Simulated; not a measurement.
Input:
A basis named .json is the Basis Set Exchange file of that set.

Input for the program:
```yaml
crystal:
  periodic: [false, false, false]
  atoms:
    - {symbol: Cl, position_ang: [-0.54221995, -1.76617131, 0.01326095]}
    - {symbol: Ge, position_ang: [0.51640954, 0.00111244, -0.00070279]}
    - {symbol: Cl, position_ang: [-0.54985823, 1.76381879, -0.01177471]}
    - {symbol: H, position_ang: [2.04022379, 0.00439500, -0.00277659]}
basis:
  gaussian:
    orbitals: def2-QZVPP.json
hamiltonian:
  xc: hf
total_charge: 1
```

### Question
What final total energy does it print?

### Answer
-2994.81887 Eh (HF/def2-QZVPP). The basis has 259 functions.
